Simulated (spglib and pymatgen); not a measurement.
# HoN: one structure

A powder of HoN is cubic.

Simulated powder pattern, Mo Kα, λ = 0.71073 Å (kinematic, ideal powder, no thermal factors, no anomalous dispersion; the 18 strongest lines at most, above 1 %, up to 2θ = 45°):

```tsv
2θ (°)	I/Imax (%)
14.57	100
16.83	73
23.90	55
28.10	53
29.37	20
34.05	9.2
37.21	22
38.21	25
42.02	18
44.71	16
```

What lattice and cell parameters give these lines?

With 1/d² = (h² + k² + l²)/a², the values of sin²θ stand in the ratios 3 : 4 : 8 : 11 : 12 : 16 : 19 : 20 : 24 : 27. Centring F, a = b = c = 4.855 Å, α = β = γ = 90.00°. Lines: 14.57° (111), 16.83° (200), 23.90° (220), 28.10° (311), 29.37° (222), 34.05° (400), 37.21° (331), 38.21° (420), 42.02° (422), 44.71° (511)+(333). The structure behind the pattern has space group Fm-3m (No. 225); the lines alone need not fix it.

Coordinates from mp-883 of the Materials Project (computed, not measured). Analysis: spglib and pymatgen, 0.01 Å.
